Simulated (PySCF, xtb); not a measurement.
Series HO-SiH2-X, proton removed: substituent effects on one reactive site. Isolated molecules, 0 K electronic values unless said otherwise. One relaxed conformer stands for each flexible species; it need not be the lowest. The site is fixed along the series; a substituent can offer a better one. Strings in code marks are SMILES.

Quantity: gas-phase deprotonation enthalpy at 298 K, in kcal/mol. Thermal and zero-point terms are GFN2-xTB rigid-rotor harmonic values (xtb). Levels without diffuse functions put anions too high.

A: X = H, proton removed: `[O-][SiH3]`
B: X = carbamoyl, proton removed: `NC(=O)[SiH2][O-]` (O–C–Si–O torsion 180°)
C: X = bromo, proton removed: `[O-][SiH2]Br`
D: X = chloro, proton removed: `Cl[SiH2][O-]`
E: X = borono, proton removed: `OB([SiH2][O-])O`

### Question
Rank these by gas-phase deprotonation enthalpy at 298 K (lowest first), as PBE/6-31G* // CAM-B3LYP-D3(BJ)/def2-TZVPD (PySCF) gives it.

### Answer
C (341.7 kcal/mol), D (344.6 kcal/mol), B (349.7 kcal/mol), E (352.6 kcal/mol), A (360.3 kcal/mol)
